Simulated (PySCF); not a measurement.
Gas-phase reaction: 3 SiO₂ + SiF₄ = 2 F₂O + 4 SiO

Computed with PySCF and rigid-rotor harmonic-oscillator thermochemistry at 1 bar. Table values come from the NASA 1993 polynomials. After a fit of one offset per element over all species, the range-separated, M06-2X, PBE0/def2-QZVP and CCSD(T)/def2-TZVPP enthalpies, where run, lie to one side of the table for SiO₂ (+35 kJ/mol): a fault of the table's entry, another state or a shared error of the levels is possible; this was not checked at source. † marks an energy on the PBE0/def2-TZVP geometry and frequencies; other levels use their own. 6-31G* has spherical d functions here. All species are closed-shell singlets. B3LYP is the form with VWN-RPA correlation. The table's entry may be an old estimate for SiO₂, F₂O, SiO (not checked at source).

HF/6-31G* gives ΔH°(298 K) = 2042.1 kJ.

Task: What does B3LYP/def2-TZVP† give, and where does the table lie?

Result: B3LYP/def2-TZVP†: 2016.4 kJ. Table: 2178.7 kJ.
